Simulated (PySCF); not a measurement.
Gas-phase reaction: SnF₂ + 2 SnH₄ ⇌ 2 SnH₃F + SnH₂

Computed with PySCF and rigid-rotor harmonic-oscillator thermochemistry at 1 bar. † marks an energy on the PBE0/def2-TZVP geometry and frequencies. All species are closed-shell singlets. B3LYP is the form with VWN-RPA correlation. Sn: scalar-relativistic def2 core potential, no spin-orbit coupling. SnH₃F, SnH₂: computed as isolated molecules; such fragments, hydroxides, amides, oligomers or adducts are transient or little studied in the gas.

ωB97M-V/def2-TZVP† gives ΔH°(298 K) = 139 kJ.

### Question
What do PBE/def2-TZVP†, PBE0/def2-SVP†, B3LYP/def2-TZVP† give?

### Answer
PBE/def2-TZVP†: 148 kJ; PBE0/def2-SVP†: 138 kJ; B3LYP/def2-TZVP†: 141 kJ. For scale, ΔH°(298 K) is 139 kJ at this level, 138 kJ at ωB97X-V/def2-TZVP†, and runs from 111 to 188 kJ over the 18 levels computed.
